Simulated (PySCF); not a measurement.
Isomers of C3H4O2. All species are isolated molecules in the gas phase. One relaxed conformer stands for each flexible species; it need not be the lowest. Strings in code marks are SMILES.

Method: B3LYP-D3(BJ)/def2-TZVP in PySCF 2.14.0. B3LYP has the VWN-RPA correlation part, as in Gaussian. Excitations are Tamm–Dancoff values on a coarser integration grid. The basis has no diffuse functions, so Rydberg states are missing or too high.

| species | S1 oscillator strength | T1 excitation (TDA) (eV) |
|---|---|---|
| `C1OC=CO1` | 0.041 | [?] |
| `O=CCC=O` (O–C–C–C torsion -70°, C–C–C–O torsion -126°) | [?] | 3.37 |
| `[C@H]1(CO1)C=O` (O–C–C–O torsion 155°) | 0.000 | 3.57 |
| `C=CC(=O)O` (C–C–C–O torsion 180°, O–C–O–H torsion 0°) | 0.000 | 3.94 |
| `C1(=CO1)CO` | 0.001 | 2.78 |
| `C(=C\O)/C=O` (O–C–C–C torsion 0°, C–C–O–H torsion 0°) | 0.000 | [?] |

Some entries are withheld; supply them.


- `C1OC=CO1`, T1 excitation (TDA) (eV): 3.78
- `O=CCC=O` (O–C–C–C torsion -70°, C–C–C–O torsion -126°), S1 oscillator strength: 0.009
- `C(=C\O)/C=O` (O–C–C–C torsion 0°, C–C–O–H torsion 0°), T1 excitation (TDA) (eV): 3.27
